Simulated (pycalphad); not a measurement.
**Phase fractions of Al-3.042Cu-0.6876Zn (wt.%)**

Computed with pycalphad from the COST 507 light-alloy database (1999), at 1 atm. The database dates from 1999; later assessments differ in places, in temperatures and in the compounds included. The system is extrapolated from its subsystems; higher-order compounds may be missing. Phase fractions are per mole of atoms. Diffusion is slow at the low end, where real alloys seldom reach equilibrium.

```json
[
 {"T (°C)": "667", "LIQUID": "1.000", "FCC_A1": "-", "ALCU_THETA": "-"},
 {"T (°C)": "627", "LIQUID": "0.169", "FCC_A1": "0.831", "ALCU_THETA": "-"},
 {"T (°C)": "587", "LIQUID": "0.003", "FCC_A1": "0.997", "ALCU_THETA": "-"},
 {"T (°C)": "547", "LIQUID": "-", "FCC_A1": "1.000", "ALCU_THETA": "-"},
 {"T (°C)": "507", "LIQUID": "-", "FCC_A1": "1.000", "ALCU_THETA": "-"},
 {"T (°C)": "467", "LIQUID": "-", "FCC_A1": "0.997", "ALCU_THETA": "0.003"},
 {"T (°C)": "427", "LIQUID": "-", "FCC_A1": "0.985", "ALCU_THETA": "0.015"},
 {"T (°C)": "387", "LIQUID": "-", "FCC_A1": "0.976", "ALCU_THETA": "0.024"},
 {"T (°C)": "347", "LIQUID": "-", "FCC_A1": "0.971", "ALCU_THETA": "0.029"},
 {"T (°C)": "307", "LIQUID": "-", "FCC_A1": "0.967", "ALCU_THETA": "0.033"},
 {"T (°C)": "267", "LIQUID": "-", "FCC_A1": "0.964", "ALCU_THETA": "0.036"},
 {"T (°C)": "227", "LIQUID": "-", "FCC_A1": "0.962", "ALCU_THETA": "0.038"},
 {"T (°C)": "187", "LIQUID": "-", "FCC_A1": "0.961", "ALCU_THETA": "0.039"},
 {"T (°C)": "147", "LIQUID": "-", "FCC_A1": "0.961", "ALCU_THETA": "0.039"},
 {"T (°C)": "107", "LIQUID": "-", "FCC_A1": "0.961", "ALCU_THETA": "0.039"}
]
```

Database names, with the compositions (at.%) that they take in these runs: ALCU_THETA: Al 67 Cu 32. FCC_A1 is fcc.
